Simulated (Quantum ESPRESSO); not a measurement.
A self-consistent single point of SiRu (Pm-3m, 2 atoms in the cell) with Quantum ESPRESSO.

Level of theory: LDA (PZ), GBRV 1.5 ultrasoft (LDA) pseudopotentials (plane waves; Quantum ESPRESSO).

The change in words: lattice scaled by 0.98. Reference geometry:
```xyz
2
Lattice="2.9161 0.0000 0.0000 0.0000 2.9161 0.0000 0.0000 0.0000 2.9161" Properties=species:S:1:pos:R:3 pbc="T T T"
Si     1.4581     1.4581     1.4581
Ru     0.0000     0.0000     0.0000
```

Reference input (self-consistent single point, DFT, LDA (PZ), plane waves, GBRV 1.5 ultrasoft (LDA) pseudopotentials): ecutwfc = 40 Ry; ecutrho = 320 Ry; occupations = smearing; smearing = fermi-dirac; degauss = 0.0073499 Ry; potentials = {Si: si_lda_v1.uspp.F.UPF, Ru: ru_lda_v1.2.uspp.F.UPF}; K_POINTS = automatic 8 8 8 0 0 0; conv_thr = 1e-10 Ry. This run's input differs from it in these lines:

```diff
@@ -10,3 +10,3 @@
   ibrav = 0,
-  celldm(1) = 5.5106681465,
+  celldm(1) = 5.4004555395,
   nat = 2,
```

Output, abridged:

```
     Self-consistent Calculation

     iteration #  1     ecut=    40.00 Ry     beta= 0.70

     negative rho (up, down):  7.126E-02 0.000E+00

     total energy              =    -203.10185167 Ry
     estimated scf accuracy    <       1.89902985 Ry

     iteration #  2     ecut=    40.00 Ry     beta= 0.70

     negative rho (up, down):  7.015E-02 0.000E+00

     total energy              =    -203.33390706 Ry
     estimated scf accuracy    <       5.06038294 Ry

     iteration #  3     ecut=    40.00 Ry     beta= 0.70

     negative rho (up, down):  6.937E-02 0.000E+00

     total energy              =    -204.16865207 Ry
     estimated scf accuracy    <       0.00915089 Ry

   [... 6 blocks of this kind left out ...]

     iteration # 10     ecut=    40.00 Ry     beta= 0.70

     negative rho (up, down):  7.017E-02 0.000E+00

     total energy              =    -204.17171333 Ry
     estimated scf accuracy    <          3.5E-10 Ry

     iteration # 11     ecut=    40.00 Ry     beta= 0.70

     negative rho (up, down):  7.017E-02 0.000E+00
     End of self-consistent calculation

     the Fermi energy is    21.1486 ev

!    total energy              =    -204.17171333 Ry
     estimated scf accuracy    <          2.6E-11 Ry
     smearing contrib. (-TS)   =      -0.00045584 Ry
     internal energy E=F+TS    =    -204.17125750 Ry

     convergence has been achieved in  11 iterations

     negative rho (up, down):  7.017E-02 0.000E+00

     Forces acting on atoms (cartesian axes, Ry/au):

     atom    1 type  1   force =     0.00000000    0.00000000    0.00000000
     atom    2 type  2   force =     0.00000000    0.00000000    0.00000000

     Total force =     0.000000     Total SCF correction =     0.000000

     negative rho (up, down):  7.017E-02 0.000E+00
          total   stress  (Ry/bohr**3)                   (kbar)     P=      112.82
   0.00076693   0.00000000   0.00000000          112.82        0.00        0.00
   0.00000000   0.00076693   0.00000000            0.00      112.82        0.00
   0.00000000   0.00000000   0.00076693            0.00        0.00      112.82

   JOB DONE.
```

The run converged in 11 iterations. Against the reference run the free energy rises by 8.1 meV/atom and the pressure goes from -6.82 to 11.28 GPa.

The starting cell comes from a database of computed structures (which also holds hypothetical and non-ambient phases and stackings), without a prior relaxation at this level. For this run, on top of that: lattice scaled by 0.98. Spin polarisation is off. With a pressure of about 11 GPa the cell is away from its equilibrium volume at this level.
